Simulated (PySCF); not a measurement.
Computed with PySCF with B3LYP-D3(BJ)/def2-TZVP. Gas-phase values, no solvent. One relaxed conformer stands for a flexible species; it need not be the lowest. B3LYP has the VWN-RPA correlation part, as in Gaussian. 

Reference species (SMILES): `B[SiH]=C` (neutral, multiplicity 1).

```yaml
HOMO–LUMO gap: 3.51 eV
HOMO: -6.64 eV
LUMO: -3.13 eV
```

Changed species: `BC=[SiH2]`.

Q: Predict the effect on the HOMO–LUMO gap, HOMO and LUMO.

A: the HOMO–LUMO gap rises by 1.16 eV, to 4.67 eV; the HOMO falls by 0.56 eV, to -7.20 eV; the LUMO rises by 0.61 eV, to -2.52 eV.
